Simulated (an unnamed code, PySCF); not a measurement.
This PySCF input computes a CCSD(T)/cc-pVDZ energy:

```python
from pyscf import gto, scf, mp, cc as ccmod

mol = gto.M(
    atom='''
    C     1.61867528    0.01151370   -0.05790463
    C     0.15210933    0.08235962    0.04169663
    C    -0.93394338    0.66228183    0.42136136
    C    -1.12049636   -0.63362996   -0.32277600
    H     1.98897337   -0.90367361    0.41198806
    H     1.92841166   -0.02334365   -1.10591988
    H     2.09549333    0.86826272    0.41995368
    H    -1.43204361    1.47774204    0.91417112
    H    -1.40800904   -1.53412646    0.22085169
    H    -1.47089492   -0.62001220   -1.35530879
    ''',
    basis='cc-pvdz',
    charge=0,
    spin=0,
    verbose=4,
)

mf = scf.RHF(mol)
mf.conv_tol = 1e-10
mf.max_cycle = 100
mf.kernel()
mp2 = mp.MP2(mf, frozen=4).run()
cc = ccmod.CCSD(mf, frozen=4)
cc.max_cycle = 100
cc.kernel()
et = cc.ccsd_t()
print(f'E(CCSD(T)) = {cc.e_tot + et:.9f}')
```

### Question
Write an input for the same energy in the unnamed code and say what it gives.

### Answer

Input for the unnamed code:
```yaml
crystal:
  periodic: [false, false, false]
  atoms:
    - {symbol: C, position_ang: [1.61867528, 0.01151370, -0.05790463]}
    - {symbol: C, position_ang: [0.15210933, 0.08235962, 0.04169663]}
    - {symbol: C, position_ang: [-0.93394338, 0.66228183, 0.42136136]}
    - {symbol: C, position_ang: [-1.12049636, -0.63362996, -0.32277600]}
    - {symbol: H, position_ang: [1.98897337, -0.90367361, 0.41198806]}
    - {symbol: H, position_ang: [1.92841166, -0.02334365, -1.10591988]}
    - {symbol: H, position_ang: [2.09549333, 0.86826272, 0.41995368]}
    - {symbol: H, position_ang: [-1.43204361, 1.47774204, 0.91417112]}
    - {symbol: H, position_ang: [-1.40800904, -1.53412646, 0.22085169]}
    - {symbol: H, position_ang: [-1.47089492, -0.62001220, -1.35530879]}
basis:
  gaussian:
    orbitals: cc-pVDZ
magnetization: {spin_polarized: false}
correlation: {method: ccsd_t, electrons: outside_noble_gas}
```
It gives -155.48539 Eh, and PySCF -155.48539 Eh, a difference of 0.00 mEh.
